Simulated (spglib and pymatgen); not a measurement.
Space group R3, hexagonal axes (No. 146); a = b = 10.328 Å, c = 15.010 Å, α = β = 90.00°, γ = 120.00°

```json
[
 {"atom": "K", "site": "9b", "symmetry": "1", "x": "0.0073", "y": "0.2312", "z": "0.0029"},
 {"atom": "K", "site": "3a", "symmetry": "3.", "x": "0.0000", "y": "0.0000", "z": "0.5016"},
 {"atom": "Si", "site": "9b", "symmetry": "1", "x": "0.2255", "y": "0.3473", "z": "0.3295"},
 {"atom": "Si", "site": "9b", "symmetry": "1", "x": "0.3239", "y": "0.2650", "z": "0.1636"},
 {"atom": "Sn", "site": "3a", "symmetry": "3.", "x": "0.0000", "y": "0.0000", "z": "0.2544"},
 {"atom": "Sn", "site": "3a", "symmetry": "3.", "x": "0.0000", "y": "0.0000", "z": "0.7735"},
 {"atom": "O", "site": "9b", "symmetry": "1", "x": "0.4879", "y": "0.2897", "z": "0.1895"},
 {"atom": "O", "site": "9b", "symmetry": "1", "x": "0.5318", "y": "0.1499", "z": "0.0253"},
 {"atom": "O", "site": "9b", "symmetry": "1", "x": "0.1901", "y": "0.0932", "z": "0.1749"},
 {"atom": "O", "site": "9b", "symmetry": "1", "x": "0.0726", "y": "0.1865", "z": "0.3375"},
 {"atom": "O", "site": "9b", "symmetry": "1", "x": "0.2915", "y": "0.3789", "z": "0.2259"},
 {"atom": "O", "site": "9b", "symmetry": "1", "x": "0.3190", "y": "0.3090", "z": "0.0579"}
]
```

Primitive lattice vectors (Å):
```
 5.1642   2.9815   5.0034
-5.1642   2.9815   5.0034
 0.0000  -5.9631   5.0034
```

Q: Compute the reciprocal basis b1, b2, b3 (a_i·b_j = 2π δ_ij).

A: rows in 1/Å:
```
 0.6083   0.3512   0.4186
-0.6083   0.3512   0.4186
 0.0000  -0.7025   0.4186
```

Zone volume 0.5366 Å⁻³.

Q: How many irreducible k-points remain of a Γ-centred 6×6×6 mesh, with time reversal?

A: 40 of 216.

The structure is the DFT-relaxed one (GGA, GGA+U or r2SCAN) of Materials Project entry mp-556797. (spglib and pymatgen; tolerance 0.01 Å.)
